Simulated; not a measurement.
Consider the formation energy of the neutral V_N in ZrN (rock salt, Fm-3m). Reaction: 8 ZrN (rock salt) → cell A + 1/2 N2 (gas).

Cell A: a supercell of 16 sites of ZrN (rock salt, Fm-3m) with one empty N site amid 6 Zr; partly filled levels (a metallic host or states in the gap) with PBE; an odd number of electrons; spin state with PBE: no moments, k-point mesh 6×6×6.
```yaml
crystal:
  lattice:
    - [6.49790, 0.00000, 0.00000]
    - [3.24895, 5.62734, 0.00000]
    - [3.24895, 1.87578, 5.30551]
  atoms:
    - { symbol: Zr, position: [0.25000, 0.25000, 0.25000] }
    - { symbol: Zr, position: [0.25545, 0.25545, 0.74455] }
    - { symbol: N, position: [0.00000, 0.00000, 0.50000] }
    - { symbol: Zr, position: [0.25545, 0.74455, 0.25545] }
    - { symbol: N, position: [0.00000, 0.50000, 0.00000] }
    - { symbol: Zr, position: [0.25544, 0.74456, 0.74456] }
    - { symbol: N, position: [0.00000, 0.50000, 0.50000] }
    - { symbol: Zr, position: [0.74456, 0.25544, 0.25544] }
    - { symbol: N, position: [0.50000, 0.00000, 0.00000] }
    - { symbol: Zr, position: [0.74456, 0.25543, 0.74457] }
    - { symbol: N, position: [0.50000, 0.00000, 0.50000] }
    - { symbol: Zr, position: [0.74456, 0.74457, 0.25543] }
    - { symbol: N, position: [0.50000, 0.50000, 0.00000] }
    - { symbol: Zr, position: [0.75000, 0.75000, 0.75000] }
    - { symbol: N, position: [0.50001, 0.50000, 0.50000] }
```

Reference: ZrN (rock salt, Fm-3m), 16 atoms in the cell, the relaxed perfect crystal repeated, atoms not moved again, k-point mesh 6×6×6 on the run's own vectors.

Reference: an isolated N2 molecule (singlet) in a box of 11 × 11 × 13 Å.

Plane-wave PAW calculations with the program, its PAW set soft_1, cutoff 420 eV. The structures are at rest with PBE, within the held lattices. Neutral cells; Fermi-Dirac smearing of at most 0.05 eV in the solids, energies taken to zero width. A dispersion term (D3(BJ), or D4 for r2SCAN) was computed beside these levels and is taken off wherever the name lacks it. Static lattices, no vibrational contributions. No structure search was made; lower ones may exist. Values are for these cell sizes. The cell is small for its defects, so this is an ordered compound on the host's lattice rather than an isolated defect. The value holds for the reservoirs listed; other chemical potentials shift it. Cell A has symmetry Fm-3m within 0.02 Å and got no random move, so less symmetric positions, which may lie lower, weren't tried.

Q: What is the computed value (PBE)?

A: 3.14 eV, for 8 ZrN (rock salt) → cell A + 1/2 N2 (gas).
